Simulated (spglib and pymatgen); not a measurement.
Space group Fm-3m (No. 225); a = b = c = 11.871 Å, α = β = γ = 90.00°

```tsv
atom	site	symmetry	x	y	z
Rb	8c	-43m	0.2500	0.2500	0.2500
Rb	4b	m-3m	0.5000	0.5000	0.5000
Tl	4a	m-3m	0.0000	0.0000	0.0000
Br	24e	4m.m	0.0000	0.0000	0.2312
```

Problem. What layers does a cut along (110) meet, and what is the surface unit cell?

Solution. Surface mesh 8.394 Å × 11.871 Å, angle 90.0°, area 99.65 Å². The stacking repeats (up to a lateral shift) every 4.197 Å. Layers (atoms within 0.1 Å grouped), per mesh:

```csv
layer,height (Å),atoms,formal charge,gap to next (Å)
1,0.00,Br2,-2,0.32
2,0.32,Br2,-2,1.94
3,2.26,Rb3 Br2 Tl,+4,1.94
```

With formal charges Rb +1, Tl +3, Br -1: the layers are charged, but a repeat unit that starts at layer 2 has no dipole, Tasker type II (non-polar for that cut).

Structure: Materials Project mp-1114103, relaxed with DFT. Analysis: spglib and pymatgen, 0.01 Å.
